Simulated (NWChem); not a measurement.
# C2H6F2Si; SMILES C[C@@H](F)[SiH2]F

```xyz
11

C     -0.8621     1.8837    -0.1301
C      0.1109     0.7653    -0.4343
F      1.3585     1.0816     0.0947
Si    -0.4086    -0.9065     0.2936
F      0.6124    -2.0612    -0.2237
H     -1.8381     1.6939    -0.6027
H     -0.4748     2.8385    -0.5173
H     -1.0178     1.9986     0.9540
H      0.2331     0.6644    -1.5294
H     -0.3392    -0.8491     1.7791
H     -1.7778    -1.2649    -0.1756
```
Atoms are numbered in this order, from 1.

Program: NWChem. Pople sets run with spherical d functions. STO-3G and 3-21G are far too small for this property and stand as cheap habits. The geometry was optimised at PBE0/def2-SVP. B3LYP is NWChem's, with the RPA form of VWN correlation. GIAO values for the isolated, static molecule; σ is the absolute isotropic shielding, δ = σ(reference) − σ with the isolated reference molecule computed at the same levels (13C: tetramethylsilane, 19F: trichlorofluoromethane, 1H: tetramethylsilane, 29Si: tetramethylsilane).

| level | δ C1 (ppm) | δ C2 (ppm) | δ F3 (ppm) | δ Si4 (ppm) | δ H6 (rotor mean) (ppm) | δ H9 (ppm) | δ H11 (ppm) |
|---|---|---|---|---|---|---|---|
| PBE0/pcSseg-1 | 15.1 | 84.6 | -242.8 | 4.0 | 1.29 | 4.75 | 4.87 |
| B3LYP/6-31G* | 14.9 | 79.3 | -230.5 | 20.6 | 1.24 | 4.72 | 5.12 |
| Hartree-Fock/STO-3G | … | … | … | … | … | … | … |
| PBE/pcSseg-1 | 15.4 | 89.0 | -256.3 | 4.6 | 1.28 | 4.94 | 5.14 |

**Question.** What belongs in the gaps?

**Answer.** 
- Hartree-Fock/STO-3G, δ C1 (ppm): 19.9
- Hartree-Fock/STO-3G, δ C2 (ppm): 49.6
- Hartree-Fock/STO-3G, δ F3 (ppm): -93.1
- Hartree-Fock/STO-3G, δ Si4 (ppm): -24.9
- Hartree-Fock/STO-3G, δ H6 (rotor mean) (ppm): 0.92
- Hartree-Fock/STO-3G, δ H9 (ppm): 1.61
- Hartree-Fock/STO-3G, δ H11 (ppm): 1.99
